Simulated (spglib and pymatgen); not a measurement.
**HfCr2 in Fd-3m**

Space group Fd-3m, origin choice 1 (No. 227); a = 7.049 Å, b = 7.049 Å, c = 7.049 Å, α = 90.00°, β = 90.00°, γ = 90.00°

| atom | site | symmetry | x | y | z |
|---|---|---|---|---|---|
| Hf | 8b | -43m | 0.5000 | 0.5000 | 0.5000 |
| Cr | 16c | .-3m | 0.1250 | 0.1250 | 0.1250 |

List all atoms of the conventional cell.

24 atoms, in fractional coordinates:

```tsv
atom	x	y	z
Hf	0.0000	0.0000	0.5000
Hf	0.0000	0.5000	0.0000
Hf	0.2500	0.2500	0.7500
Hf	0.2500	0.7500	0.2500
Hf	0.5000	0.0000	0.0000
Hf	0.5000	0.5000	0.5000
Hf	0.7500	0.2500	0.2500
Hf	0.7500	0.7500	0.7500
Cr	0.1250	0.1250	0.1250
Cr	0.1250	0.3750	0.3750
Cr	0.1250	0.6250	0.6250
Cr	0.1250	0.8750	0.8750
Cr	0.3750	0.1250	0.3750
Cr	0.3750	0.3750	0.1250
Cr	0.3750	0.6250	0.8750
Cr	0.3750	0.8750	0.6250
Cr	0.6250	0.1250	0.6250
Cr	0.6250	0.3750	0.8750
Cr	0.6250	0.6250	0.1250
Cr	0.6250	0.8750	0.3750
Cr	0.8750	0.1250	0.8750
Cr	0.8750	0.3750	0.6250
Cr	0.8750	0.6250	0.3750
Cr	0.8750	0.8750	0.1250
```

Structure: Materials Project mp-819, relaxed with DFT. Analysis: spglib and pymatgen, 0.01 Å.
